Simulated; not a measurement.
**Whose spectrum is this?**

Method: PBE, independent particles, with spin-orbit coupling, line width 0.1 eV (Gaussian); metals get a typed carrier damping. The response is along the first axis of the cell.

```
E (eV)  absorbance (%)
  0.00            0.00
  0.25            0.00
  0.50            0.00
  0.75            0.00
  1.00            0.00
  1.25            0.00
  1.50            0.00
  1.75            0.61
  2.00           12.71
  2.25           13.78
  2.50           16.14
  2.75           13.65
  3.00           13.94
  3.25           14.06
  3.50           10.25
  3.75           10.12
  4.00            9.21
  4.25           10.14
  4.50            9.45
  4.75            4.96
  5.00            5.28
  5.25            4.21
  5.50            7.91
  5.75            4.78
  6.00            8.89
  6.25            9.18
  6.50           12.55
  6.75           14.69
  7.00           15.70
  7.25           13.62
  7.50           11.66
  7.75           13.61
  8.00           10.96
```

Question: To which candidate does it belong?
A. GaS sheet (P-6m2)
B. HfS2 sheet (P-3m1)
C. PtS2 sheet (P-3m1)
D. CaH2S2 sheet (P3m1)

Answer: C. PtS2 sheet (P-3m1): least direct gap 1.84 eV, static polarisability 6.32 Å, strongest peak along the first axis at 2.48 eV. The others: CaH2S2 sheet (P3m1), least direct gap 3.89 eV, static polarisability 1.32 Å, strongest peak along the first axis at 6.57 eV; HfS2 sheet (P-3m1), least direct gap 1.98 eV, static polarisability 4.49 Å, strongest peak along the first axis at 2.61 eV; GaS sheet (P-6m2), least direct gap 2.47 eV, static polarisability 4.00 Å, strongest peak along the first axis at 4.81 eV.

Cells made by substitution are models, which may or may not match a known phase.

Wall times in the study that this comes from, which may hold more runs than are used here (cutoff 420 eV), on shared hosts:

| run | level | formula | atoms | k-mesh | dense mesh | hardware | wall time |
| --- | --- | --- | --- | --- | --- | --- | --- |
| cell relaxation | PBE | PtS2 | 3 | 9×9×1 | – | 4 threads of Intel Xeon Platinum 8559C (Emerald Rapids) | 4 s |
| SCF and bands | PBE | PtS2 | 3 | 9×9×1 | – | 4 threads of Intel Xeon Platinum 8559C (Emerald Rapids) | 1.4 s |
| SCF and optical response | PBE, spin-orbit | PtS2 | 3 | 9×9×1 | 15×15×1 | 4 threads of Intel Xeon Platinum 8559C (Emerald Rapids) | 1.9 min |
| cell relaxation | PBE | CaH2S2 | 5 | 7×7×1 | – | 4 threads of AMD EPYC 7R43 (Zen 3) | 22 s |
| SCF and bands | PBE | CaH2S2 | 5 | 7×7×1 | – | 4 threads of AMD EPYC 7R43 (Zen 3) | 14 s |
| SCF and optical response | PBE, spin-orbit | CaH2S2 | 5 | 7×7×1 | 9×9×1 | 4 threads of AMD EPYC 7R43 (Zen 3) | 12 min |
| cell relaxation | PBE | HfS2 | 3 | 9×9×1 | – | 4 threads of AMD EPYC 9R45 (Zen 5) | 7.9 s |
| SCF and bands | PBE | HfS2 | 3 | 8×8×1 | – | 4 threads of AMD EPYC 9R45 (Zen 5) | 2.1 s |
| SCF and optical response | PBE, spin-orbit | HfS2 | 3 | 8×8×1 | 16×16×1 | 4 threads of AMD EPYC 9R45 (Zen 5) | 1.8 min |
| cell relaxation | PBE | GaS | 4 | 15×15×1 | – | 4 threads of Arm Neoverse V2 | 25 s |
| SCF and bands | PBE | GaS | 4 | 14×14×1 | – | 4 threads of Arm Neoverse V2 | 6.5 s |
| SCF and optical response | PBE, spin-orbit | GaS | 4 | 14×14×1 | 27×27×1 | 4 threads of Arm Neoverse V2 | 5.3 min |

[Logs are printed without paths, hosts, clocks, repeated set-up lines and the standing remarks that a program may print on its own settings, such as how far it seeks lower states.]
